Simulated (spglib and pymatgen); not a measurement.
```
CELL_PARAMETERS angstrom
      2.80841     1.62144     4.53741
     -2.80841     1.62144     4.53741
      0.00000    -3.24288     4.53741
ATOMIC_POSITIONS crystal
  Sr 0.74973 0.74973 0.74973
  Sr 0.25027 0.25027 0.25027
  Cr 0.50000 0.50000 0.50000
  Os 0.00000 0.00000 0.00000
  O  0.70861 0.79434 0.24819
  O  0.29139 0.20566 0.75181
  O  0.24819 0.70861 0.79434
  O  0.75181 0.29139 0.20566
  O  0.79434 0.24819 0.70861
  O  0.20566 0.75181 0.29139
```

Q: Give the reciprocal lattice vectors (with 2π) and the volume of the Brillouin zone.

A: rows in 1/Å:
```
 1.1186   0.6458   0.4616
-1.1186   0.6458   0.4616
 0.0000  -1.2917   0.4616
```

Zone volume 2.001 Å⁻³.

Q: Reduce the Γ-centred 10×10×10 Monkhorst–Pack mesh by symmetry and time reversal: how many points are left?

A: 172 of 1000.

Q: Give a standard band path and its points in this reciprocal basis.

A: Several could match; the one computed here: the path of Hinuma et al. (seekpath, lattice type hR1): Γ–T, T–H_2, H_0–L, L–Γ, Γ–S_0, S_2–F, F–Γ.

```json
[
 {"point": "Γ", "k1": "0.0000", "k2": "0.0000", "k3": "0.0000"},
 {"point": "T", "k1": "0.5000", "k2": "0.5000", "k3": "0.5000"},
 {"point": "H_2", "k1": "0.7482", "k2": "0.2518", "k3": "0.5000"},
 {"point": "H_0", "k1": "0.5000", "k2": "-0.2518", "k3": "0.2518"},
 {"point": "L", "k1": "0.5000", "k2": "0.0000", "k3": "0.0000"},
 {"point": "S_0", "k1": "0.3759", "k2": "-0.3759", "k3": "0.0000"},
 {"point": "S_2", "k1": "0.6241", "k2": "0.0000", "k3": "0.3759"},
 {"point": "F", "k1": "0.5000", "k2": "0.0000", "k3": "0.5000"}
]
```

The structure is the DFT-relaxed one (GGA, GGA+U or r2SCAN) of Materials Project entry mp-1078354. Analysis: spglib and pymatgen, 0.01 Å.
